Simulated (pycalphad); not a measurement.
CALPHAD calculation (pycalphad, COST 507 light-alloy database (1999)), 1 atm. The data set is of 1999 and partly superseded. Kinetics are ignored, which matters at the lower temperatures.

Molar enthalpy of Cu-9.5Ni (at.%) in equilibrium (SER reference):

```tsv
T (K)	H (kJ/mol)	phases
1950	63.32	liquid
1850	60.07	liquid
1750	56.82	liquid
1650	53.58	liquid
1550	50.36	liquid
1500	48.75	liquid
1450	47.15	liquid
1350	30.03	fcc
1300	28.52	fcc
1250	27.02	fcc
1150	24.05	fcc
1050	21.12	fcc
950	18.23	fcc
850	15.40	fcc
750	12.61	fcc
650	9.87	fcc
550	7.18	fcc
```

Cooling from 1450 K to 1350 K, across the freezing range, releases 17.1 kJ/mol, or 271 J/g. The slope is 32 J/(mol K) in the liquid and 30 J/(mol K) just below the solidus, where it includes any heat of precipitation. Liquidus 1413 K, solidus 1395 K. Changes were sought between steps of 50 K, so a narrower field can be missed.
